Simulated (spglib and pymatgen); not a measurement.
KRb2InCl6: cubic, a = 11.0624 Å, b = 11.0624 Å, c = 11.0624 Å, α = 90.00°, β = 90.00°, γ = 90.00°.

Give the spacings of the planes (-1 3 0) and (-1 -1 3) and the angle between them.

d(-1 3 0) = 3.498 Å, d(-1 -1 3) = 3.335 Å, angle between normals 101.0°; both lie in the zone [934].

Give the spacings of the planes (-1 2 0) and (3 2 -2) and the angle between them.

d(-1 2 0) = 4.947 Å, d(3 2 -2) = 2.683 Å, angle between normals 83.8°; both lie in the zone [-2 -1 -4].

Compute d for (3 -1 -2) and (-1 0 2) and their interplanar angle.

d(3 -1 -2) = 2.957 Å, d(-1 0 2) = 4.947 Å, angle between normals 146.8°; both lie in the zone [-2 -4 -1].

Structure: Materials Project mp-989529, relaxed with DFT. (spglib and pymatgen; tolerance 0.01 Å.)
